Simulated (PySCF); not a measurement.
Gas-phase reaction: 2 VOF₃ + 4 FO = 2 VF₅ + 3 O₂

Computed with PySCF and rigid-rotor harmonic-oscillator thermochemistry at 1 bar. † marks an energy on the PBE0/def2-TZVP geometry and frequencies; other levels use their own. CCSD(T) freezes the core. 6-31G* has spherical d functions here. Open shells (unrestricted): FO (multiplicity 2), O₂ (multiplicity 3); the rest are closed-shell singlets. Spin-orbit splitting is ignored; it lowers the true energy and changes the entropy of FO. CCSD(T) isn't extrapolated to the basis-set limit. Warning, large T1 diagnostic: VF₅, VOF₃ (CCSD(T)/def2-TZVPP†).

PBE/def2-SVP gives ΔH°(298 K) = -1011 kJ.

### Question
What do HF/6-31G*, CCSD(T)/def2-TZVPP†, HF/def2-TZVP† give?

### Answer
HF/6-31G*: -822 kJ; CCSD(T)/def2-TZVPP†: -875 kJ; HF/def2-TZVP†: -844 kJ. For scale, ΔH°(298 K) is -1011 kJ at this level, -938 kJ at ωB97M-V/def2-TZVP†, and runs from -1098 to -822 kJ over the 20 levels computed († marks an energy on the PBE0/def2-TZVP geometry).
